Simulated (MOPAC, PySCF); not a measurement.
C$_{5}$H$_{8}$, SMILES `CC1=C(C)C1`, neutral singlet in the gas phase. 

Cartesian coordinates (Å):
```xyz
13

C      1.9159     0.6391     0.2399
C      0.6485    -0.0608    -0.0330
C     -0.6394    -0.1216    -0.0423
C     -1.9708     0.4557     0.2120
C      0.0676    -1.3476    -0.5562
H      1.7438     1.6346     0.6523
H      2.5051     0.7398    -0.6759
H      2.5251     0.0705     0.9481
H     -2.5538     0.5010    -0.7122
H     -2.5338    -0.1683     0.9118
H     -1.8992     1.4626     0.6261
H      0.1058    -2.2499     0.0578
H      0.0851    -1.5550    -1.6283
```
Charge 0, multiplicity 1.

All levels are single points at this geometry (B3LYP-D3(BJ)/def2-TZVP); Pople sets use spherical d functions. Orbital energies aren't observables, and empty levels follow the basis.

PM3 in MOPAC gives gap (eV) = 10.48.

### Question
Estimate the gap (eV) from each of these levels: B3LYP-D3(BJ)/def2-TZVP in PySCF; B3LYP/3-21G in PySCF; B3LYP/6-311+G** in PySCF; B3LYP/6-31G* in PySCF; BP86/6-31G* in PySCF; PBE/6-31G* in PySCF; HF/6-31G* in PySCF; PM6 in MOPAC.

### Answer

```json
[
 {"level": "B3LYP-D3(BJ)/def2-TZVP in PySCF", "gap (eV)": "6.98"},
 {"level": "B3LYP/3-21G in PySCF", "gap (eV)": "7.23"},
 {"level": "B3LYP/6-311+G** in PySCF", "gap (eV)": "6.40"},
 {"level": "B3LYP/6-31G* in PySCF", "gap (eV)": "7.17"},
 {"level": "BP86/6-31G* in PySCF", "gap (eV)": "5.38"},
 {"level": "PBE/6-31G* in PySCF", "gap (eV)": "5.37"},
 {"level": "HF/6-31G* in PySCF", "gap (eV)": "14.29"},
 {"level": "PM6 in MOPAC", "gap (eV)": "10.65"}
]
```
